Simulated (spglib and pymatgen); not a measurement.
```cif
data_Ba4P4Pt4
_chemical_formula_sum 'Ba4 P4 Pt4'
_space_group_name_H-M_alt 'P213'
_space_group_IT_number 198
_space_group_name_Hall 'P 2ac 2ab 3'
_cell_length_a 6.58717
_cell_length_b 6.58717
_cell_length_c 6.58717
_cell_angle_alpha 90.000
_cell_angle_beta 90.000
_cell_angle_gamma 90.000
loop_
_atom_site_label
_atom_site_type_symbol
_atom_site_symmetry_multiplicity
_atom_site_Wyckoff_symbol
_atom_site_fract_x
_atom_site_fract_y
_atom_site_fract_z
_atom_site_occupancy
Ba1 Ba 4 a 0.13895 0.13895 0.13895 1
P1 P 4 a 0.41537 0.41537 0.41537 1
Pt1 Pt 4 a 0.84942 0.84942 0.84942 1
```

List the strongest reflections for Cu Kα radiation (λ = 1.54184 Å).

Simulated powder pattern, Cu Kα, λ = 1.54184 Å (kinematic, ideal powder, no thermal factors, no anomalous dispersion; the 30 strongest lines at most, above 1 %, up to 2θ = 90°):

```json
[
 {"2θ (°)": "19.05", "I/Imax (%)": "9.4", "hkl": "(110)"},
 {"2θ (°)": "23.39", "I/Imax (%)": "10", "hkl": "(111)"},
 {"2θ (°)": "27.07", "I/Imax (%)": "5.7", "hkl": "(200)"},
 {"2θ (°)": "30.34", "I/Imax (%)": "100", "hkl": "(210)"},
 {"2θ (°)": "33.32", "I/Imax (%)": "76", "hkl": "(211)"},
 {"2θ (°)": "41.11", "I/Imax (%)": "9.6", "hkl": "(221)"},
 {"2θ (°)": "43.44", "I/Imax (%)": "3.1", "hkl": "(301)+(310)"},
 {"2θ (°)": "45.68", "I/Imax (%)": "14", "hkl": "(311)"},
 {"2θ (°)": "47.83", "I/Imax (%)": "1.4", "hkl": "(222)"},
 {"2θ (°)": "49.92", "I/Imax (%)": "6.0", "hkl": "(302)+(320)"},
 {"2θ (°)": "51.94", "I/Imax (%)": "51", "hkl": "(312)+(321)"},
 {"2θ (°)": "55.83", "I/Imax (%)": "14", "hkl": "(400)"},
 {"2θ (°)": "57.70", "I/Imax (%)": "8.9", "hkl": "(410)+(322)"},
 {"2θ (°)": "59.54", "I/Imax (%)": "2.7", "hkl": "(411)+(330)"},
 {"2θ (°)": "61.35", "I/Imax (%)": "14", "hkl": "(331)"},
 {"2θ (°)": "63.12", "I/Imax (%)": "1.8", "hkl": "(420)+(402)"},
 {"2θ (°)": "64.87", "I/Imax (%)": "18", "hkl": "(421)+(412)"},
 {"2θ (°)": "66.59", "I/Imax (%)": "4.6", "hkl": "(332)"},
 {"2θ (°)": "71.63", "I/Imax (%)": "1.9", "hkl": "(430)+(403)"},
 {"2θ (°)": "73.28", "I/Imax (%)": "5.1", "hkl": "(431)+(413)"},
 {"2θ (°)": "74.91", "I/Imax (%)": "7.3", "hkl": "(333)+(511)"},
 {"2θ (°)": "78.14", "I/Imax (%)": "16", "hkl": "(502)+(423)"},
 {"2θ (°)": "79.74", "I/Imax (%)": "8.0", "hkl": "(521)+(512)"},
 {"2θ (°)": "82.91", "I/Imax (%)": "6.7", "hkl": "(440)"},
 {"2θ (°)": "84.49", "I/Imax (%)": "4.3", "hkl": "(441)+(522)"},
 {"2θ (°)": "86.07", "I/Imax (%)": "1.3", "hkl": "(530)+(433)"},
 {"2θ (°)": "89.21", "I/Imax (%)": "3.4", "hkl": "(600)+(442)"}
]
```

Coordinates from mp-21236 of the Materials Project (computed, not measured). By spglib and pymatgen, symprec 0.01 Å.
